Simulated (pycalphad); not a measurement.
All values are pycalphad results on the COST 507 light-alloy database (1999) (1 atm), not direct measurements. These are 1990s assessments: newer ones move some temperatures and phases. Kinetics are ignored, which matters at the lower temperatures.

Molar enthalpy of Ti-3.15Al (at.%) in equilibrium (SER reference):

```json
[
 {"T (K)": "2100", "H (kJ/mol)": "74.23", "phases": "liquid"},
 {"T (K)": "2025", "H (kJ/mol)": "70.79", "phases": "liquid"},
 {"T (K)": "1950", "H (kJ/mol)": "52.78", "phases": "bcc"},
 {"T (K)": "1875", "H (kJ/mol)": "49.99", "phases": "bcc"},
 {"T (K)": "1800", "H (kJ/mol)": "47.28", "phases": "bcc"},
 {"T (K)": "1725", "H (kJ/mol)": "44.65", "phases": "bcc"},
 {"T (K)": "1650", "H (kJ/mol)": "42.10", "phases": "bcc"},
 {"T (K)": "1575", "H (kJ/mol)": "39.61", "phases": "bcc"},
 {"T (K)": "1500", "H (kJ/mol)": "37.19", "phases": "bcc"},
 {"T (K)": "1425", "H (kJ/mol)": "34.83", "phases": "bcc"},
 {"T (K)": "1350", "H (kJ/mol)": "32.51", "phases": "bcc"},
 {"T (K)": "1275", "H (kJ/mol)": "30.24", "phases": "bcc"},
 {"T (K)": "1200", "H (kJ/mol)": "27.57", "phases": "bcc + hcp"},
 {"T (K)": "1125", "H (kJ/mol)": "21.36", "phases": "hcp"},
 {"T (K)": "1050", "H (kJ/mol)": "18.84", "phases": "hcp"},
 {"T (K)": "975", "H (kJ/mol)": "16.37", "phases": "hcp"},
 {"T (K)": "900", "H (kJ/mol)": "13.94", "phases": "hcp"},
 {"T (K)": "825", "H (kJ/mol)": "11.58", "phases": "hcp"},
 {"T (K)": "750", "H (kJ/mol)": "9.26", "phases": "hcp"},
 {"T (K)": "675", "H (kJ/mol)": "7.00", "phases": "hcp"},
 {"T (K)": "600", "H (kJ/mol)": "4.79", "phases": "hcp"},
 {"T (K)": "525", "H (kJ/mol)": "2.64", "phases": "hcp"}
]
```

Cooling from 2025 K to 1950 K, across the freezing range, releases 18.0 kJ/mol, or 382 J/g. The slope is 46 J/(mol K) in the liquid and 37 J/(mol K) just below the solidus, where it includes any heat of precipitation. Liquidus 1952 K, solidus 1950 K. Changes were sought between steps of 75 K, so a narrower field can be missed.
